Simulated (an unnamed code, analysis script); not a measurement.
Entries from a set of simulations; values are calculated unless marked as measured.

## Fixed-spin-moment curve of FeGe2

The structure is tetragonal, space group I4/mcm (No. 140). Conventional cell: a = 5.919 Å, b = 5.919 Å, c = 4.903 Å, α = 90.00°, β = 90.00°, γ = 90.00°. Nearest to Fe lie 2 Fe at 2.45 Å and 8 Ge at 2.55 Å. Ge has 4 Fe at 2.55 Å and 1 Ge at 2.59 Å nearest. Farther neighbours are not listed.

```yaml
method: PBE, PAW set soft_2; collinear runs at fixed total moment and in a field on the spins (and 5 further levels or steps)
program: the unnamed code and analysis script 1
settings_of_one_run: cutoff 420 eV, 10×10×10 k-mesh, Fermi-Dirac occupations, smearing width 0.05 eV
notes: The program’s warnings: look outside group and minimisation memory short.
state_of_the_free_run: ferromagnetic
net_moment_of_the_free_run: 2.44 μB
energy_of_the_free_run_from_the_state_without_spin: -353 meV a cell
lowest_of_the_fixed_moments_tried: M = 2.471 μB, -353 meV
dm_db_between_0_and_300_t: 0.274 μB a cell per 1000 T
```

At this level the system is magnetic: the free run keeps 1.35 μB on the largest site. No other order was typed. Among the fixed moments, E(M) falls 353 meV below the state without spin and is lowest near 2.471 μB on this grid.

Measured cost of this study's runs, whether or not they are used above (unnamed code, FeGe2, 6 atoms, k-mesh 10×10×10, cutoff 420 eV), on shared hosts:

| run | level | hardware | runs | wall time |
| --- | --- | --- | --- | --- |
| SCF | PBE+U, spin-polarised | 2 threads of Arm Neoverse V2 | 1 | 60 s |
| SCF | PBE, spin-polarised | 1 thread of Arm Neoverse V2 | 14 | 65 s to 3.3 min each |
| SCF, from a saved state | PBE, spin-polarised | 2 threads of Arm Neoverse V2 | 1 | 19 s |
| SCF | PBE | 1 thread of Arm Neoverse V2 | 2 | 20 to 22 s each |

Each time is that of one step. Some steps read the files of earlier runs, which need not all be listed here.

[Logs and program files are shortened in this print: banners, set-up blocks, solver, clock and traceback lines can be left out without a mark of their own.]

[Logs are printed without paths, hosts, clocks, repeated set-up lines and the standing remarks that a program may print on its own settings, such as how far it seeks lower states.]

[Hosts, paths, dates, database ids (printed as entryN), source tags and the programs' standing remarks are cut or masked in the printed files.]
